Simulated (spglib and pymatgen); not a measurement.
Tm2Ge5Rh3 in C2/c

Space group C2/c (No. 15); a = 11.5179 Å, b = 12.0530 Å, c = 5.9012 Å, α = 90.00°, β = 118.57°, γ = 90.00°

```csv
atom,site,symmetry,x,y,z
Tm,8f,1,0.2714,0.1372,0.2674
Ge,8f,1,0.1675,0.0955,0.6671
Ge,4e,2,0.0000,0.2122,0.2500
Ge,4e,2,0.0000,0.5079,0.2500
Ge,4e,2,0.0000,0.2218,0.7500
Rh,8f,1,0.1035,0.3565,0.1183
Rh,4e,2,0.0000,0.0020,0.2500
```

Problem. Do the factor-group analysis of the Γ-point phonons.

Solution. Point group 2/m, 20 atoms in the primitive cell, 60 modes. Γ = 13Ag + 17Bg + 13Au + 17Bu. Acoustic: Au + 2Bu. IR active: 12Au + 15Bu. Raman active: 13Ag + 17Bg. Silent: none. (Labels as in phonopy's character tables, standard setting.)

Problem. State what symmetry allows for the dielectric, piezoelectric and elastic tensors.

Solution. 
* **Point group**: 2/m
* **Centre of inversion**: yes
* **Chiral (Sohncke) group**: no
* **Spontaneous polarisation**: forbidden
* **Dielectric tensor**: 4 independent; non-zero ε11, ε22, ε33, ε13
* **Piezoelectric tensor**: all zero
* **Elastic tensor**: 13 independent; non-zero C11, C12, C13, C15, C22, C23, C25, C33, C35, C44, C46, C55, C66

(Cartesian frame: b along y, a along x; Voigt indices.)

The structure is the DFT-relaxed one (GGA, GGA+U or r2SCAN) of Materials Project entry mp-1106021. Worked out with spglib and pymatgen to 0.01 Å.
